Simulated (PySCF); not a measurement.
Gas-phase reaction: Ge3H8 + F2 = GeF2 + 2 GeH4

Energies from PySCF, thermal terms from the rigid-rotor harmonic-oscillator model, ideal gas at 1 bar. † marks an energy on the PBE0/def2-TZVP geometry and frequencies; other levels use their own. MP2 and CCSD(T) freeze the core. 6-31G* has spherical d functions here. All species are closed-shell singlets. B3LYP is the form with VWN-RPA correlation. Ge: all electrons, no relativistic terms. MP2 isn't extrapolated to the basis-set limit. CCSD(T) isn't extrapolated to the basis-set limit.

```
level               ΔH°(298 K), kJ
------------------  --------------
B3LYP/6-31G*                  -566
B3LYP/def2-TZVP†                 ?
BLYP/def2-TZVP†                  ?
CCSD(T)/def2-SVP†             -555
MP2/def2-SVP†                 -575
MP2/def2-TZVPP†               -578
PBE/def2-SVP                  -530
LDA/def2-TZVP†                   ?
ωB97X-V/def2-TZVP†               ?
```

Question: Some entries are withheld; supply them.

Answer: 
- B3LYP/def2-TZVP†, ΔH°(298 K), kJ: -595
- BLYP/def2-TZVP†, ΔH°(298 K), kJ: -594
- LDA/def2-TZVP†, ΔH°(298 K), kJ: -526
- ωB97X-V/def2-TZVP†, ΔH°(298 K), kJ: -564
